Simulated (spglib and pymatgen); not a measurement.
**Nd$_{2}$Co$_{3}$Ge$_{5}$ structure problem**

```cif
data_Co12Ge20Nd8
_chemical_formula_sum 'Nd8 Co12 Ge20'
_space_group_name_H-M_alt 'C2/c'
_space_group_IT_number 15
_space_group_name_Hall '-C 2yc'
_cell_length_a 11.30108
_cell_length_b 11.92511
_cell_length_c 5.85010
_cell_angle_alpha 90.000
_cell_angle_beta 120.039
_cell_angle_gamma 90.000
loop_
_atom_site_label
_atom_site_type_symbol
_atom_site_symmetry_multiplicity
_atom_site_Wyckoff_symbol
_atom_site_fract_x
_atom_site_fract_y
_atom_site_fract_z
_atom_site_occupancy
Nd1 Nd 8 f 0.23426 0.36344 0.23403 1
Co1 Co 8 f 0.10159 0.63840 0.11626 1
Co2 Co 4 e 0.00000 0.00344 0.75000 1
Ge1 Ge 4 e 0.00000 0.23053 0.25000 1
Ge2 Ge 4 e 0.00000 0.22101 0.75000 1
Ge3 Ge 8 f 0.16355 0.09482 0.16703 1
Ge4 Ge 4 e 0.00000 0.49390 0.25000 1
```

Task: List the strongest reflections for neutron radiation (λ = 1.5401 Å).

Result: Simulated powder pattern, neutron, λ = 1.5401 Å (kinematic, ideal powder, no thermal factors, coherent scattering alone; the 30 strongest lines at most, above 1 %, up to 2θ = 90°):

| 2θ (°) | d (Å) | I/Imax (%) | hkl |
|---|---|---|---|
| 28.34 | 3.146 | 12 | (310) |
| 34.62 | 2.588 | 16 | (221) |
| 35.11 | 2.553 | 24 | (-4 2 1) |
| 35.21 | 2.546 | 86 | (240) |
| 35.41 | 2.532 | 59 | (002) |
| 35.57 | 2.521 | 9.9 | (330) |
| 36.05 | 2.489 | 50 | (-4 0 2) |
| 36.70 | 2.446 | 17 | (400) |
| 39.44 | 2.282 | 9.9 | (-3 3 2) |
| 43.29 | 2.088 | 100 | (-2 4 2) |
| 47.16 | 1.925 | 11 | (350) |
| 48.06 | 1.891 | 12 | (440) |
| 51.22 | 1.781 | 21 | (421) |
| 51.82 | 1.762 | 16 | (-6 2 1) |
| 54.62 | 1.678 | 19 | (170) |
| 57.58 | 1.599 | 15 | (242) |
| 58.46 | 1.577 | 15 | (-6 4 2) |
| 62.21 | 1.491 | 10 | (080) |
| 63.56 | 1.462 | 35 | (-4 0 4) |
| 65.13 | 1.431 | 13 | (640) |
| 69.08 | 1.358 | 11 | (223) |
| 69.44 | 1.352 | 9.9 | (-6 6 1)+(352) |
| 69.75 | 1.347 | 19 | (172) |
| 70.35 | 1.337 | 17 | (-5 7 2) |
| 70.57 | 1.333 | 12 | (-8 2 3) |
| 73.66 | 1.285 | 12 | (082) |
| 74.05 | 1.279 | 10 | (-4 8 2) |
| 74.40 | 1.274 | 36 | (-2 4 4)+(-6 6 3) |
| 75.18 | 1.262 | 23 | (-6 4 4) |
| 88.79 | 1.101 | 11 | (-5 7 4) |

Structure: Materials Project mp-1186251, relaxed with DFT. Worked out with spglib and pymatgen to 0.01 Å.
